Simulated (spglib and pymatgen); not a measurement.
# H₄NF: a form to analyse

Space group P6₃mc (No. 186); a = 4.408 Å, b = 4.408 Å, c = 7.136 Å, α = 90.00°, β = 90.00°, γ = 120.00°

```tsv
atom	site	symmetry	x	y	z
H	6c	.m.	0.0757	0.5379	0.4231
H	2b	3m.	0.3333	0.6667	0.2286
N	2b	3m.	0.3333	0.6667	0.3747
F	2b	3m.	0.6667	0.3333	0.4976
```

### Question
Which lines does a powder of this crystal give with Cu Kα radiation (λ = 1.54184 Å)?

### Answer
Simulated powder pattern, Cu Kα, λ = 1.54184 Å (kinematic, ideal powder, no thermal factors, no anomalous dispersion; the 30 strongest lines at most, above 1 %, up to 2θ = 90°):

```json
[
 {"2θ (°)": "23.30", "I/Imax (%)": "100", "hkl": "(1 0 -1 0)"},
 {"2θ (°)": "24.95", "I/Imax (%)": "56", "hkl": "(0002)"},
 {"2θ (°)": "26.48", "I/Imax (%)": "60", "hkl": "(1 0 -1 1)"},
 {"2θ (°)": "34.41", "I/Imax (%)": "28", "hkl": "(1 0 -1 2)"},
 {"2θ (°)": "40.95", "I/Imax (%)": "53", "hkl": "(1 1 -2 0)"},
 {"2θ (°)": "44.90", "I/Imax (%)": "44", "hkl": "(1 0 -1 3)"},
 {"2θ (°)": "47.65", "I/Imax (%)": "5.0", "hkl": "(2 0 -2 0)"},
 {"2θ (°)": "48.55", "I/Imax (%)": "24", "hkl": "(1 1 -2 2)"},
 {"2θ (°)": "49.43", "I/Imax (%)": "7.8", "hkl": "(2 0 -2 1)"},
 {"2θ (°)": "54.53", "I/Imax (%)": "2.3", "hkl": "(2 0 -2 2)"},
 {"2θ (°)": "62.38", "I/Imax (%)": "12", "hkl": "(2 0 -2 3)"},
 {"2θ (°)": "64.60", "I/Imax (%)": "5.1", "hkl": "(2 1 -3 0)"},
 {"2θ (°)": "66.07", "I/Imax (%)": "5.5", "hkl": "(2 1 -3 1)"},
 {"2θ (°)": "70.39", "I/Imax (%)": "3.4", "hkl": "(2 1 -3 2)"},
 {"2θ (°)": "70.43", "I/Imax (%)": "8.6", "hkl": "(1 0 -1 5)"},
 {"2θ (°)": "74.59", "I/Imax (%)": "4.8", "hkl": "(3 0 -3 0)"},
 {"2θ (°)": "77.36", "I/Imax (%)": "10", "hkl": "(2 1 -3 3)"},
 {"2θ (°)": "80.07", "I/Imax (%)": "3.4", "hkl": "(3 0 -3 2)"},
 {"2θ (°)": "84.83", "I/Imax (%)": "4.3", "hkl": "(2 0 -2 5)"},
 {"2θ (°)": "88.79", "I/Imax (%)": "3.1", "hkl": "(2 2 -4 0)"}
]
```

Structure: Materials Project mp-23794, relaxed with DFT. Worked out with spglib and pymatgen to 0.01 Å.
